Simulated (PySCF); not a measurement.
Gas-phase reaction: 3 NH3 + C3H6 (cyclic) = 3 CH3NH2

Computed with PySCF (xtb for GFN2) and rigid-rotor harmonic-oscillator thermochemistry at 1 bar. † marks an energy on the PBE0/def2-TZVP geometry and frequencies; other levels use their own. MP2 freezes the core. 6-31G* has spherical d functions here. All species are closed-shell singlets. B3LYP is the form with VWN-RPA correlation. MP2 isn't extrapolated to the basis-set limit; its ΔH°(298 K) is 1.2 kJ in def2-SVP and 27.1 kJ in def2-TZVPP. The harmonic model lacks anharmonicity and excited electronic states, which grow with temperature; levels with a mode under 35 cm⁻¹ are left out. Internal rotation in CH3NH2 is treated as a harmonic vibration of one conformer, which makes the entropy rough.

ΔH° and ΔS° at 298 K: B3LYP/6-31G* -41 kJ, -95 J/K; GFN2-xTB -81 kJ, -95 J/K; HF/def2-TZVP† -2 kJ, -93 J/K; MP2/def2-SVP† 1 kJ, -93 J/K.

Q: With the heat capacities included, give log10 K (1 bar) at 1200, 1400, 1600, 1800, 2500 K from B3LYP/6-31G*, GFN2-xTB, HF/def2-TZVP†, MP2/def2-SVP†.

A: 
```json
[
 {"T (K)": "1200", "B3LYP/6-31G*": "-3.3", "GFN2-xTB": "-1.6", "HF/def2-TZVP†": "-4.9", "MP2/def2-SVP†": "-5.1"},
 {"T (K)": "1400", "B3LYP/6-31G*": "-3.6", "GFN2-xTB": "-2.0", "HF/def2-TZVP†": "-4.9", "MP2/def2-SVP†": "-5.0"},
 {"T (K)": "1600", "B3LYP/6-31G*": "-3.7", "GFN2-xTB": "-2.4", "HF/def2-TZVP†": "-4.9", "MP2/def2-SVP†": "-5.0"},
 {"T (K)": "1800", "B3LYP/6-31G*": "-3.8", "GFN2-xTB": "-2.6", "HF/def2-TZVP†": "-4.9", "MP2/def2-SVP†": "-5.0"},
 {"T (K)": "2500", "B3LYP/6-31G*": "-4.0", "GFN2-xTB": "-3.1", "HF/def2-TZVP†": "-4.7", "MP2/def2-SVP†": "-4.8"}
]
```
